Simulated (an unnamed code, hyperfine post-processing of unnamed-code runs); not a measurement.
# CsGdS2: working out a paramagnetic 133Cs shift

A spin-polarised calculation (DFT, PBEsol+U, plane-wave PAW, default files (PAW set soft_2), collinear spin, scalar-relativistic; the unnamed code) with all Gd moments parallel (S = 3.5 each) puts a spin density ρ↑ − ρ↓ of -0.1373 e/Å³, counted along the moments, at one Cs nucleus (12 Gd through links of 95° (12) and 165° (6)). Take g = 2, spin-only moments and Θ = 0 K (a pure Curie law); γ/2π of 133Cs is 5.6234 MHz/T.

**Task.** Find the contact field, the hyperfine constant and the contact shift at 320 K and 360 K, supposing that the crystal is a paramagnet with these local moments at both.

1. A spin density ρ_s carries a moment density μB ρ_s, and the contact field is B_c = (2μ₀/3) μB ρ_s. For 1 e/Å³ that is 7.769 T, so B_c = -1.067 T.

2. With H = A S·I summed over the ions, A = γB_c/(2πS) = 5.6234 × −1.067 / 3.5 = -1.71 MHz.

3. In a field B0 the paramagnet reaches only a fraction of saturation, M/M_sat = g μB (S + 1) B0 / [3 k_B (T − Θ)]. At 320 K this is 6.2973e-03 per tesla, or 5.92 % at 9.4 T.

4. The shift is that fraction of B_c over B0, so B0 drops out: δ = -1.067 × 6.2973e-03 × 10⁶ = -6720 ppm at 320 K.

5. At 360 K it scales by (320 − Θ)/(360 − Θ) = 0.889, to -5970 ppm.

6. The sign says that the spin at the nucleus is opposite to the Gd moments, as where spin polarisation outweighs delocalisation. Over this level and the 1 other of the session's ladder with the same moment and an open gap (any hybrids aside), the field runs from -1.07 to -0.799 T. Orbital and pseudocontact parts are not included.

Wall times in the study that this comes from, which may hold more runs than are used here (unnamed code, CsGdS2, 8 atoms), all on 4 threads of Intel Xeon 6975P-C (Granite Rapids), shared host:

| run | level | k-mesh | cutoff | runs | wall time |
| --- | --- | --- | --- | --- | --- |
| relaxation of atoms and fields at the nuclei | PBEsol+U, spin-polarised | 6×6×6 | 420 eV | 1 | 72 s |
| SCF and fields at the nuclei | PBEsol+U, spin-polarised | 7×7×7 | 420 eV | 2 | 30 to 59 s each |
| SCF and fields at the nuclei | r2SCAN, spin-polarised | 7×7×7 | 500 eV | 1 | 99 s |
| SCF and fields at the nuclei | PBE0, spin-polarised | 5×5×5 | 420 eV | 1 | 8.3 min |
| SCF and fields at the nuclei (altered settings) | PBEsol+U, spin-polarised | 7×7×7 | 420 eV | 1 | 1.9 min |
| SCF and fields at the nuclei (altered settings) | RPBE+U, spin-polarised | 7×7×7 | 420 eV | 1 | 69 s |

[Hosts, paths, dates, database ids (printed as entryN), source tags and the programs' standing remarks are cut or masked in the printed files.]
